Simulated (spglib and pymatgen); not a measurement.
LiH2BrO in Cmcm

Space group Cmcm (No. 63); a = 8.1283 Å, b = 8.2011 Å, c = 8.0465 Å, α = β = γ = 90.00°

```json
[
 {"atom": "Li", "site": "4a", "symmetry": "2/m..", "x": "0.0000", "y": "0.0000", "z": "0.0000"},
 {"atom": "Li", "site": "4c", "symmetry": "m2m", "x": "0.0000", "y": "0.3172", "z": "0.2500"},
 {"atom": "H", "site": "16h", "symmetry": "1", "x": "0.4052", "y": "0.1954", "z": "0.0587"},
 {"atom": "Br", "site": "8g", "symmetry": "..m", "x": "0.2485", "y": "0.0288", "z": "0.2500"},
 {"atom": "O", "site": "8f", "symmetry": "m..", "x": "0.0000", "y": "0.2553", "z": "0.0003"}
]
```

Question: Expand the sites to the full conventional cell.

Answer: 40 atoms, in fractional coordinates:

```tsv
atom	x	y	z
Li	0.0000	0.0000	0.0000
Li	0.0000	0.0000	0.5000
Li	0.5000	0.5000	0.0000
Li	0.5000	0.5000	0.5000
Li	0.0000	0.3172	0.2500
Li	0.0000	0.6828	0.7500
Li	0.5000	0.1828	0.7500
Li	0.5000	0.8172	0.2500
H	0.0948	0.3046	0.5587
H	0.0948	0.3046	0.9413
H	0.0948	0.6954	0.0587
H	0.0948	0.6954	0.4413
H	0.4052	0.1954	0.0587
H	0.4052	0.1954	0.4413
H	0.4052	0.8046	0.5587
H	0.4052	0.8046	0.9413
H	0.5948	0.1954	0.0587
H	0.5948	0.1954	0.4413
H	0.5948	0.8046	0.5587
H	0.5948	0.8046	0.9413
H	0.9052	0.3046	0.5587
H	0.9052	0.3046	0.9413
H	0.9052	0.6954	0.0587
H	0.9052	0.6954	0.4413
Br	0.2485	0.0288	0.2500
Br	0.2485	0.9712	0.7500
Br	0.2515	0.4712	0.7500
Br	0.2515	0.5288	0.2500
Br	0.7485	0.4712	0.7500
Br	0.7485	0.5288	0.2500
Br	0.7515	0.0288	0.2500
Br	0.7515	0.9712	0.7500
O	0.0000	0.2553	0.0003
O	0.0000	0.2553	0.4997
O	0.0000	0.7447	0.5003
O	0.0000	0.7447	0.9997
O	0.5000	0.2447	0.5003
O	0.5000	0.2447	0.9997
O	0.5000	0.7553	0.0003
O	0.5000	0.7553	0.4997
```

The structure is the DFT-relaxed one (GGA, GGA+U or r2SCAN) of Materials Project entry mp-754153. By spglib and pymatgen, symprec 0.01 Å.
